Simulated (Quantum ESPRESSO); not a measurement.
Worked example: self-consistent single point of HgTe (R3m, 2 atoms in the cell) in Quantum ESPRESSO.

Method of the run: PBEsol, GBRV 1.5 ultrasoft (PBESOL) pseudopotentials (plane waves; Quantum ESPRESSO).

The change in words: lattice scaled by 0.98; degauss: 0.000734986 Ry → 0.0036749 Ry; K_POINTS: automatic 6 6 6 0 0 0 → automatic 5 5 5 0 0 0. Reference geometry:
```
CELL_PARAMETERS angstrom
      0.00000     3.21385     3.21385
      3.21385     0.00000     3.21385
      3.21385     3.21385     0.00000
ATOMIC_POSITIONS crystal
  Hg 0.00449 0.00449 0.00449
  Te 0.25000 0.25000 0.25000
```

Reference input (self-consistent single point, DFT, PBEsol, plane waves, GBRV 1.5 ultrasoft (PBESOL) pseudopotentials): ecutwfc = 40 Ry; ecutrho = 200 Ry; occupations = smearing; smearing = fd; degauss = 0.000734986 Ry; potentials = {Hg: hg_pbesol_v1.uspp.F.UPF, Te: te_pbesol_v1.uspp.F.UPF}; K_POINTS = automatic 6 6 6 0 0 0; conv_thr = 1e-10 Ry; mixing_beta = 0.7. This run's input differs from it in these lines:

```diff
@@ -16,3 +16,3 @@
  smearing = 'fd',
- degauss = 0.000734986,
+ degauss = 0.0036749,
 /
@@ -29,7 +29,7 @@
 K_POINTS automatic
-6 6 6  0 0 0
+5 5 5  0 0 0
 CELL_PARAMETERS angstrom
-   0.0000000000     3.2138500000     3.2138500000
-   3.2138500000     0.0000000000     3.2138500000
-   3.2138500000     3.2138500000     0.0000000000
+   0.0000000000     3.1495730000     3.1495730000
+   3.1495730000     0.0000000000     3.1495730000
+   3.1495730000     3.1495730000     0.0000000000
```

Output, abridged:

```
     Self-consistent Calculation

     iteration #  1     ecut=    40.00 Ry     beta= 0.70

     Threshold (ethr) on eigenvalues was too large:
     Diagonalizing with lowered threshold

     total energy              =    -133.94254003 Ry
     estimated scf accuracy    <       0.05286923 Ry

     iteration #  2     ecut=    40.00 Ry     beta= 0.70

     total energy              =    -133.95416565 Ry
     estimated scf accuracy    <       0.04517289 Ry

     iteration #  3     ecut=    40.00 Ry     beta= 0.70

     total energy              =    -133.96433974 Ry
     estimated scf accuracy    <       0.00052330 Ry

   [... 4 blocks of this kind left out ...]

     iteration #  8     ecut=    40.00 Ry     beta= 0.70

     total energy              =    -133.96445763 Ry
     estimated scf accuracy    <          8.9E-10 Ry

     iteration #  9     ecut=    40.00 Ry     beta= 0.70
     End of self-consistent calculation

     the Fermi energy is     7.1683 ev

!    total energy              =    -133.96445763 Ry
     estimated scf accuracy    <          1.3E-11 Ry
     smearing contrib. (-TS)   =      -0.00011080 Ry
     internal energy E=F+TS    =    -133.96434682 Ry

     convergence has been achieved in   9 iterations

     Forces acting on atoms (cartesian axes, Ry/au):

     atom    1 type  1   force =    -0.00698431   -0.00698431   -0.00698431
     atom    2 type  2   force =     0.00698431    0.00698431    0.00698431

     Total force =     0.017108     Total SCF correction =     0.000002

          total   stress  (Ry/bohr**3)                   (kbar)     P=       62.55
   0.00042523   0.00005186   0.00005186           62.55        7.63        7.63
   0.00005186   0.00042523   0.00005186            7.63       62.55        7.63
   0.00005186   0.00005186   0.00042523            7.63        7.63       62.55

   JOB DONE.
```

The run converged in 9 iterations. Against the reference run the free energy rises by 61.9 meV/atom, the pressure goes from 2.33 to 6.26 GPa and the largest force goes from 0.243 to 0.311 eV/Å.

The starting cell has typed, rounded lattice constants, without a prior relaxation at this level. Its lattice was rescaled by up to half a per cent. One atom was moved a little off its site on purpose. For this run, on top of that: lattice scaled by 0.98. With a pressure of about 6 GPa the cell is away from its equilibrium volume at this level. The run gives no clean gap (levels at the Fermi energy touch, overlap or are partly filled at this smearing), which alone does not show that the compound is a metal.
